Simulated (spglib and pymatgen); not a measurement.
**CdAg in Cmmm**

```cif
data_Ag2Cd2
_chemical_formula_sum 'Cd2 Ag2'
_space_group_name_H-M_alt 'Cmmm'
_space_group_IT_number 65
_space_group_name_Hall '-C 2 2'
_cell_length_a 3.36124
_cell_length_b 4.79856
_cell_length_c 4.69335
_cell_angle_alpha 90.000
_cell_angle_beta 90.000
_cell_angle_gamma 90.000
loop_
_atom_site_label
_atom_site_type_symbol
_atom_site_symmetry_multiplicity
_atom_site_Wyckoff_symbol
_atom_site_fract_x
_atom_site_fract_y
_atom_site_fract_z
_atom_site_occupancy
Cd1 Cd 2 c 0.00000 0.50000 0.50000 1
Ag1 Ag 2 a 0.00000 0.00000 0.00000 1
```

### Question
How many optical modes are there at Γ, of which symmetry, and which show in IR and Raman spectra?

### Answer
Point group mmm, 2 atoms in the primitive cell, 6 modes. Γ = 2B1u + 2B2u + 2B3u. Acoustic: B1u + B2u + B3u. IR active: B1u + B2u + B3u. Raman active: none. Silent: none. (Labels as in phonopy's character tables, standard setting.)

The structure is the DFT-relaxed one (GGA, GGA+U or r2SCAN) of Materials Project entry mp-1226716. (spglib and pymatgen; tolerance 0.01 Å.)
